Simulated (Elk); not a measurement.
Elk 10.2.4 runs on several systems. Levels: (1) DFT, PBE, all-electron FP-LAPW, Elk's shipped species files; (2) DFT, PBE, spin-polarised, all-electron FP-LAPW, Elk's shipped species files. Common settings: task = ground state, xctype = 20, maxscl = 100, mixtype = 3 (default), mixsdb = 5 (default), broydpm = [0.4, 0.15] (default), rgkmax = 7 (default), empty states an atom (nempty) = 4 (default), epspot (Hartree) = 1e-06 (default), epsengy (Hartree) = 0.0001 (default).

One run each, counts alone.

| no. | system | kind | level | swidth | ngridk | spinpol | reducebf | cell edges (Å) | k-points after symmetry | largest matrix size | valence states | layout | self-consistent loops |
|---|---|---|---|---|---|---|---|---|---|---|---|---|---|
| 1 | a generated cell (prototype structure at a guessed volume, not a measured phase) of CdPt (space group P1 as run), 2 atoms | metal, bulk | (1) | 0.004 Hartree | 7×7×6 | not set | not set | 3.0×3.0×4.0 | 294 | 134 | 32 | 4 threads, 1 BLAS thread | 16 |
| 2 | a generated cell (prototype structure at a guessed volume, not a measured phase) of Ce3Ir (space group Pm-3m), 4 atoms, spin-polarised from a ferromagnetic start | metal, bulk, spin-polarised | (2) | 0.004 Hartree | 6×6×6 | true | 0.5 | 4.7×4.7×4.7 | 20 | 287 | 98 | 4 threads, 1 BLAS thread | 35 |
| 3 | a generated cell (prototype structure at a guessed volume, not a measured phase) of NbSi2 (space group I4/mmm), 3 atoms | compound, bulk | (1) | 0.001 Hartree | 7×7×7 | not set | not set | 4.6×4.6×4.6 | 40 | 166 | 23 | 4 threads, 1 BLAS thread | 16 |
| 4 | a generated cell (prototype structure at a guessed volume, not a measured phase) of Zn (space group P-1), 2 atoms | metal, bulk | (1) | 0.004 Hartree | 10×10×5 | not set | not set | 2.7×2.7×4.9 | 252 | 126 | 26 | 4 threads, 1 BLAS thread | 15 |
| 5 | a generated cell (prototype structure at a guessed volume, not a measured phase) of VSn (space group P4/mmm), 2 atoms, spin-polarised from a ferromagnetic start | metal, bulk, spin-polarised | (2) | 0.004 Hartree | 8×8×6 | true | 0.5 | 3.0×3.0×3.9 | 60 | 124 | 50 | 4 threads, 1 BLAS thread | 27 |
| 6 | a generated cell (prototype structure at a guessed volume, not a measured phase) of SiAu2 (space group P1 as run) (Au4Si2), 6 atoms | compound, bulk | (1) | 0.001 Hartree | 4×4×4 | not set | not set | 4.2×4.2×6.4 | 64 | 464 | 90 | 4 threads, 1 BLAS thread | 20 |

Changes, each made alone in every run:
A. mixtype: 3 (default) → 0; beta0: not set → 0.3
B. mixtype: 3 (default) → 1; beta0: not set → 0.01

Where does each change help in self-consistent loops, and where does it hurt (bar: 25 % and three or more)?


- A helps for no system and costs for 1, 3, 4, 6; not converged: 2, 5.
- B helps for no system and costs for 1, 3, 4, 6; not converged: 2, 5.

| no. | before | A (ratio) | B (ratio) |
|---|---|---|---|
| 1 | 16 | 36 (2.2) | 48 (3.0) |
| 2 | 35 | not converged | not converged |
| 3 | 16 | 39 (2.4) | 50 (3.1) |
| 4 | 15 | 37 (2.5) | 51 (3.4) |
| 5 | 27 | not converged | not converged |
| 6 | 20 | 99 (5.0) | 49 (2.5) |

Pairs with a ratio agree in their result (bars such as 2.0 meV/atom in energy, 0.050 μB in site moment sizes).
